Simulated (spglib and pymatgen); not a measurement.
Space group P-3m1 (No. 164); a = b = 5.3887 Å, c = 5.2719 Å, α = β = 90.00°, γ = 120.00°

| atom | site | symmetry | x | y | z |
|---|---|---|---|---|---|
| Rb | 2d | 3m. | 0.3333 | 0.6667 | 0.2804 |
| Pd | 1a | -3m. | 0.0000 | 0.0000 | 0.0000 |
| C | 2c | 3m. | 0.0000 | 0.0000 | 0.3801 |

Question: Decompose the zone-centre vibrations into irreducible representations and say which are IR or Raman active.

Answer: Point group -3m, 5 atoms in the primitive cell, 15 modes. Γ = 2A1g + 2Eg + 3A2u + 3Eu. Acoustic: A2u + Eu. IR active: 2A2u + 2Eu. Raman active: 2A1g + 2Eg. Silent: none. (Labels as in phonopy's character tables, standard setting.)

Question: Can this crystal be polar, piezoelectric or chiral, and how many independent tensor components has it?

Answer: 
```
Quantity                                                                                              Result
------------------------  ----------------------------------------------------------------------------------
Point group                                                                                              -3m
Centre of inversion                                                                                      yes
Chiral (Sohncke) group                                                                                    no
Spontaneous polarisation                                                                           forbidden
Dielectric tensor                                                      2 independent; non-zero ε11, ε22, ε33
Piezoelectric tensor                                                                                all zero
Elastic tensor            6 independent; non-zero C11, C12, C13, C14, C22, C23, C24, C33, C44, C55, C56, C66
```

(Cartesian frame: a along x, b in the xy plane; Voigt indices.)

Coordinates from mp-10918 of the Materials Project (computed, not measured). (spglib and pymatgen; tolerance 0.01 Å.)
